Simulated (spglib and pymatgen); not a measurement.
## EuGa$_{4}$: one structure

A powder of EuGa4 is tetragonal.

Simulated powder pattern, Cu Kα, λ = 1.54184 Å (kinematic, ideal powder, no thermal factors, no anomalous dispersion; the 18 strongest lines at most, above 1 %, up to 2θ = 90°):

| 2θ (°) | I/Imax (%) |
|---|---|
| 28.85 | 17 |
| 32.67 | 63 |
| 33.57 | 100 |
| 34.00 | 5.9 |
| 41.25 | 57 |
| 45.17 | 8.3 |
| 47.87 | 29 |
| 53.58 | 31 |
| 54.49 | 6.1 |
| 59.75 | 19 |
| 60.57 | 12 |
| 64.99 | 23 |
| 69.79 | 6.8 |
| 70.31 | 23 |
| 79.95 | 6.2 |
| 84.41 | 8.1 |
| 86.10 | 12 |
| 89.58 | 6.0 |

Problem. What lattice and cell parameters give these lines?

Solution. Centring I, a = b = 4.3772 Å, c = 10.5476 Å, α = β = γ = 90.00°. Lines: 28.85° (110), 32.67° (103), 33.57° (112), 34.00° (004), 41.25° (200), 45.17° (114), 47.87° (105), 53.58° (213), 54.49° (204), 59.75° (220), 60.57° (116), 64.99° (215), 69.79° (303), 70.31° (312), 79.95° (305), 84.41° (323), 86.10° (208), 89.58° (400). The structure behind the pattern has space group I4/mmm (No. 139); the lines alone need not fix it.

Coordinates from mp-21884 of the Materials Project (computed, not measured). By spglib and pymatgen, symprec 0.01 Å.
